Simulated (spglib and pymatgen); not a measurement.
Ho$_{2}$In: hexagonal, a = 5.3352 Å, b = 5.3352 Å, c = 6.6861 Å, α = 90.00°, β = 90.00°, γ = 120.00°.

Task: Compute d for (331) and (2 -1 0) and their interplanar angle.

Result: d(331) = 0.881 Å, d(2 -1 0) = 2.668 Å, angle between normals 60.3°; both lie in the zone [1 2 -9].

Task: Compute d for (3 1 -1) and (2 -1 3) and their interplanar angle.

Result: d(3 1 -1) = 1.259 Å, d(2 -1 3) = 1.710 Å, angle between normals 72.0°; both lie in the zone [2 -11 -5].

Task: Give the spacings of the planes (311) and (3 1 -2) and the angle between them.

Result: d(311) = 1.259 Å, d(3 1 -2) = 1.197 Å, angle between normals 31.8°; both lie in the zone [-1 3 0].

Coordinates from mp-20686 of the Materials Project (computed, not measured). By spglib and pymatgen, symprec 0.01 Å.
